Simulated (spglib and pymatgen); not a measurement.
```cif
data_Fe4Ge4Yb4
_chemical_formula_sum 'Yb4 Fe4 Ge4'
_space_group_name_H-M_alt 'C2/m'
_space_group_IT_number 12
_space_group_name_Hall '-C 2y'
_cell_length_a 10.67736
_cell_length_b 3.94144
_cell_length_c 7.14486
_cell_angle_alpha 90.000
_cell_angle_beta 127.632
_cell_angle_gamma 90.000
loop_
_space_group_symop_operation_xyz
  'x, y, z'
  '-x, -y, -z'
  '-x, y, -z'
  'x, -y, z'
  'x+1/2, y+1/2, z'
  '-x+1/2, -y+1/2, -z'
  '-x+1/2, y+1/2, -z'
  'x+1/2, -y+1/2, z'
loop_
_atom_site_label
_atom_site_type_symbol
_atom_site_symmetry_multiplicity
_atom_site_Wyckoff_symbol
_atom_site_fract_x
_atom_site_fract_y
_atom_site_fract_z
_atom_site_occupancy
Yb1 Yb 4 i 0.44478 0.00000 0.20807 1
Fe1 Fe 4 i 0.22135 0.00000 0.57530 1
Ge1 Ge 4 i 0.15731 0.00000 0.18727 1
```

Q: Decompose the zone-centre vibrations into irreducible representations and say which are IR or Raman active.

A: Point group 2/m, 6 atoms in the primitive cell, 18 modes. Γ = 6Ag + 3Bg + 3Au + 6Bu. Acoustic: Au + 2Bu. IR active: 2Au + 4Bu. Raman active: 6Ag + 3Bg. Silent: none. (Labels as in phonopy's character tables, standard setting.)

Structure: Materials Project mp-628705, relaxed with DFT. By spglib and pymatgen, symprec 0.01 Å.
